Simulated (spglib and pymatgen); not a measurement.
Space group Fm-3m (No. 225); a = 11.454 Å, b = 11.454 Å, c = 11.454 Å, α = 90.00°, β = 90.00°, γ = 90.00°

```csv
atom,site,symmetry,x,y,z
Cs,8c,-43m,0.2500,0.2500,0.2500
Tl,4b,m-3m,0.5000,0.5000,0.5000
Sb,4a,m-3m,0.0000,0.0000,0.0000
Cl,24e,4m.m,0.0000,0.0000,0.2327
```

Problem. Expand the sites to the full conventional cell.

Solution. 40 atoms, in fractional coordinates:

```csv
atom,x,y,z
Cs,0.2500,0.2500,0.2500
Cs,0.2500,0.2500,0.7500
Cs,0.2500,0.7500,0.2500
Cs,0.2500,0.7500,0.7500
Cs,0.7500,0.2500,0.2500
Cs,0.7500,0.2500,0.7500
Cs,0.7500,0.7500,0.2500
Cs,0.7500,0.7500,0.7500
Tl,0.0000,0.0000,0.5000
Tl,0.0000,0.5000,0.0000
Tl,0.5000,0.0000,0.0000
Tl,0.5000,0.5000,0.5000
Sb,0.0000,0.0000,0.0000
Sb,0.0000,0.5000,0.5000
Sb,0.5000,0.0000,0.5000
Sb,0.5000,0.5000,0.0000
Cl,0.0000,0.0000,0.2327
Cl,0.0000,0.0000,0.7673
Cl,0.0000,0.2327,0.0000
Cl,0.0000,0.2673,0.5000
Cl,0.0000,0.5000,0.2673
Cl,0.0000,0.5000,0.7327
Cl,0.0000,0.7327,0.5000
Cl,0.0000,0.7673,0.0000
Cl,0.2327,0.0000,0.0000
Cl,0.2327,0.5000,0.5000
Cl,0.2673,0.0000,0.5000
Cl,0.2673,0.5000,0.0000
Cl,0.5000,0.0000,0.2673
Cl,0.5000,0.0000,0.7327
Cl,0.5000,0.2327,0.5000
Cl,0.5000,0.2673,0.0000
Cl,0.5000,0.5000,0.2327
Cl,0.5000,0.5000,0.7673
Cl,0.5000,0.7327,0.0000
Cl,0.5000,0.7673,0.5000
Cl,0.7327,0.0000,0.5000
Cl,0.7327,0.5000,0.0000
Cl,0.7673,0.0000,0.0000
Cl,0.7673,0.5000,0.5000
```

Structure: Materials Project mp-1112003, relaxed with DFT. Analysis: spglib and pymatgen, 0.01 Å.
